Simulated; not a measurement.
Input for the program: R-CCSD(T)/def2-TZVPP on CH3FOPb (SMILES C[O][Pb][F]), a point of a torsion scan. Elements past Kr take the def2 small-core potentials; no spin–orbit coupling. The run froze 12 orbitals, filled d shells among them.

Input for the program:
```yaml
crystal:
  periodic: [false, false, false]
  atoms:
    - {symbol: C, position_ang: [-0.92408188, -0.19997585, 0.13923162]}
    - {symbol: O, position_ang: [-0.39029999, 1.07375688, 0.27976062]}
    - {symbol: Pb, position_ang: [-0.65428663, 3.11623179, 0.31557823]}
    - {symbol: F, position_ang: [-2.71284511, 3.46579447, -0.01893319]}
    - {symbol: H, position_ang: [-0.44663972, -0.70595319, -0.70826091]}
    - {symbol: H, position_ang: [-2.00534789, -0.17318532, -0.03054708]}
    - {symbol: H, position_ang: [-0.72340948, -0.78331549, 1.04572299]}
basis:
  gaussian:
    orbitals: def2-TZVPP
magnetization: {spin_polarized: false}
correlation: {method: ccsd_t, electrons: outside_noble_gas}
scf: {lower_state_search: off}
```

The log:

```
WARN dft: RAYON_NUM_THREADS=1 ignored (pool sized by the plan → 1); use --threads N
Functional definition: HF
these checks for a lower state are left out or cut short: stability, starts, cluster_reference, orbital_swaps, neighbouring_geometries, increment
integrals: 0.63 GiB planned
1316 factors; integrals over basis functions are off by at most 1.0e-3 eV
mean field: 0.56 GiB planned
mean field evaluation 1: about -11039.0189 eV, gradient 5.2e1 eV
mean field evaluation 2: about -11039.1025 eV, gradient 5.2e1 eV
mean field evaluation 4: about -11044.2880 eV, gradient 3.3e0 eV
mean field evaluation 8: about -11044.3475 eV, gradient 5.1e-1 eV
mean field -11044.34917665 eV, -405.8723461130 hartree, gradient 6.1e-6 eV, S^2 0.000000; 0 other end points of the search recorded, 0 dependent functions left out
12 core orbitals not correlated, not the lowest: weight in the atoms' cores, before any rotation towards them, 0.948 or more for the frozen orbitals, at most 0.068 for the correlated occupied ones
reference -11044.34917665 eV, -405.8723461130 hartree; 12, 12 occupied and 161, 161 virtual orbitals, 1316 factors
second order -20.52629647 eV of doubles, -0.00000000 eV of singles
coupled cluster: 1.87 GiB planned
cycle   1  -20.15387242 eV  change    3.7e-1 eV  update   1.3e-1
cycle   2  -20.67143589 eV  change   -5.2e-1 eV  update   5.4e-2
cycle   3  -20.84509227 eV  change   -1.7e-1 eV  update   2.7e-2
cycle   4  -20.83774677 eV  change    7.3e-3 eV  update   9.9e-3
cycle   5  -20.82826119 eV  change    9.5e-3 eV  update   5.0e-3
cycle   6  -20.83048650 eV  change   -2.2e-3 eV  update   2.1e-3
cycle   7  -20.83071978 eV  change   -2.3e-4 eV  update   6.9e-4
cycle   8  -20.83028711 eV  change    4.3e-4 eV  update   3.4e-4
cycle   9  -20.83029532 eV  change   -8.2e-6 eV  update   1.3e-4
cycle  10  -20.83044892 eV  change   -1.5e-4 eV  update   6.1e-5
cycle  11  -20.83035757 eV  change    9.1e-5 eV  update   2.3e-5
cycle  12  -20.83036196 eV  change   -4.4e-6 eV  update   1.1e-5
perturbative correction -0.77058381 eV, -0.0283184326 hartree
Total energy: -11065.95012241 eV, -406.6661662284 hartree
Checks for a lower state left out: stability, starts, cluster_reference, orbital_swaps, neighbouring_geometries, increment
```

The calculation finished and met its thresholds.

Cost: about 90 core-seconds (a rough figure).
